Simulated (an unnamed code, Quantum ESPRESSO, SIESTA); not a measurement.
Code comparison for LaPd₅ (P6/mmm, 6 atoms in the cell)

Self-consistent single point, at a second geometry (lattice scaled by 0.98). First geometry:

```
LaPd5
1.0
    5.34116     0.00000     0.00000
   -2.67058     4.62558     0.00000
    0.00000     0.00000     4.48770
La Pd
1 5
Cartesian
  0.00000   0.00000   0.00000
 -1.33529   2.31279   2.24385
  2.67058   0.00000   2.24385
  1.33529   2.31279   2.24385
  0.00000   3.08372   0.00000
  2.67058   1.54186   0.00000
```

Shared settings, as the unnamed code writes them: kpoints.mp_grid.grid = 7 7 7; scf.occupations.method = gaussian; scf.occupations.width = 0.01 Ry. Potentials and cutoffs stand in the table.

| code | model | ΔF from the first geometry (meV/atom) | pressure (GPa) | cutoff |
|---|---|---|---|---|
| unnamed code | PBEsol, default PAW files made with PBE | 1.0 | 4.94 | default |
| Quantum ESPRESSO | PBEsol, GBRV 1.5 ultrasoft (PBESOL) pseudopotentials | 5.0 | 5.67 | 40 Ry |
| SIESTA | GGA PBEsol, numerical atomic orbitals TZP, PseudoDojo PBEsol standard norm-conserving potentials (rewritten from UPF to PSML) | 10.0 | 6.60 | grid 350 Ry |

On the unnamed code's run: spin polarisation is off.

The spread over the programs that give each value: ΔF from the first geometry within 9.0 meV/atom; pressure within 1.66 GPa.

SIESTA uses small atom-centred bases, whose incompleteness enters pressures, forces and empty levels differently from a plane-wave cutoff. The unnamed code's pressure is given at a fixed set of plane waves, as the other plane-wave codes print theirs; with its correction for the finite basis it is 4.98 GPa. In the pressure, SIESTA (by 1.29) lies more than 1 GPa from the median of the plane-wave programs.

The starting cell comes from a database of computed structures (which also holds hypothetical and non-ambient phases and stackings), without a prior relaxation at this level. For this run, on top of that: lattice scaled by 0.98.

Left out of this page: Elk (failed or unconverged); FLEUR (not drawn, or without a comparable value).

Keys are those of the unnamed code.
